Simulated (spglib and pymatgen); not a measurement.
Space group P4₁2₁2 (No. 92); a = b = 7.598 Å, c = 12.401 Å, α = β = γ = 90.00°

```
atom  site  symmetry       x       y       z
----  ----  --------  ------  ------  ------
Ho      8b         1  0.2499  0.4991  0.3722
Ag      8b         1  0.0157  0.7403  0.0639
S       8b         1  0.7268  0.0233  0.1578
S       8b         1  0.2692  0.4810  0.1515
```

List all atoms of the conventional cell.

32 atoms, in fractional coordinates:

```tsv
atom	x	y	z
Ho	0.0009	0.7500	0.6222
Ho	0.2500	0.4991	0.3722
Ho	0.2500	0.9991	0.8778
Ho	0.4991	0.2500	0.6278
Ho	0.5009	0.7500	0.1278
Ho	0.7500	0.0009	0.3778
Ho	0.7500	0.5009	0.8722
Ho	0.9991	0.2500	0.1222
Ag	0.0157	0.7403	0.0639
Ag	0.2403	0.4843	0.8139
Ag	0.2597	0.9843	0.4361
Ag	0.4843	0.2403	0.1861
Ag	0.5157	0.7597	0.6861
Ag	0.7403	0.0157	0.9361
Ag	0.7597	0.5157	0.3139
Ag	0.9843	0.2597	0.5639
S	0.0233	0.7268	0.8422
S	0.2268	0.4767	0.5922
S	0.2732	0.9767	0.6578
S	0.4767	0.2268	0.4078
S	0.5233	0.7732	0.9078
S	0.7268	0.0233	0.1578
S	0.7732	0.5233	0.0922
S	0.9767	0.2732	0.3422
S	0.0190	0.7692	0.4015
S	0.2308	0.9810	0.0985
S	0.2692	0.4810	0.1515
S	0.4810	0.2692	0.8485
S	0.5190	0.7308	0.3485
S	0.7308	0.5190	0.6515
S	0.7692	0.0190	0.5985
S	0.9810	0.2308	0.9015
```

Coordinates from mp-18262 of the Materials Project (computed, not measured). By spglib and pymatgen, symprec 0.01 Å.
